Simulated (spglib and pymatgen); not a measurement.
## Sr6Sn2NO in Fm-3m

Space group Fm-3m (No. 225); a = 10.436 Å, b = 10.436 Å, c = 10.436 Å, α = 90.00°, β = 90.00°, γ = 90.00°

| atom | site | symmetry | x | y | z |
|---|---|---|---|---|---|
| Sr | 24e | 4m.m | 0.0000 | 0.0000 | 0.2480 |
| Sn | 8c | -43m | 0.2500 | 0.2500 | 0.2500 |
| N | 4a | m-3m | 0.0000 | 0.0000 | 0.0000 |
| O | 4b | m-3m | 0.5000 | 0.5000 | 0.5000 |

Task: List all atoms of the conventional cell.

Result: 40 atoms, in fractional coordinates:

```csv
atom,x,y,z
Sr,0.0000,0.0000,0.2480
Sr,0.0000,0.0000,0.7520
Sr,0.0000,0.2480,0.0000
Sr,0.0000,0.2520,0.5000
Sr,0.0000,0.5000,0.2520
Sr,0.0000,0.5000,0.7480
Sr,0.0000,0.7480,0.5000
Sr,0.0000,0.7520,0.0000
Sr,0.2480,0.0000,0.0000
Sr,0.2480,0.5000,0.5000
Sr,0.2520,0.0000,0.5000
Sr,0.2520,0.5000,0.0000
Sr,0.5000,0.0000,0.2520
Sr,0.5000,0.0000,0.7480
Sr,0.5000,0.2480,0.5000
Sr,0.5000,0.2520,0.0000
Sr,0.5000,0.5000,0.2480
Sr,0.5000,0.5000,0.7520
Sr,0.5000,0.7480,0.0000
Sr,0.5000,0.7520,0.5000
Sr,0.7480,0.0000,0.5000
Sr,0.7480,0.5000,0.0000
Sr,0.7520,0.0000,0.0000
Sr,0.7520,0.5000,0.5000
Sn,0.2500,0.2500,0.2500
Sn,0.2500,0.2500,0.7500
Sn,0.2500,0.7500,0.2500
Sn,0.2500,0.7500,0.7500
Sn,0.7500,0.2500,0.2500
Sn,0.7500,0.2500,0.7500
Sn,0.7500,0.7500,0.2500
Sn,0.7500,0.7500,0.7500
N,0.0000,0.0000,0.0000
N,0.0000,0.5000,0.5000
N,0.5000,0.0000,0.5000
N,0.5000,0.5000,0.0000
O,0.0000,0.0000,0.5000
O,0.0000,0.5000,0.0000
O,0.5000,0.0000,0.0000
O,0.5000,0.5000,0.5000
```

Structure: Materials Project mp-989540, relaxed with DFT. Analysis: spglib and pymatgen, 0.01 Å.
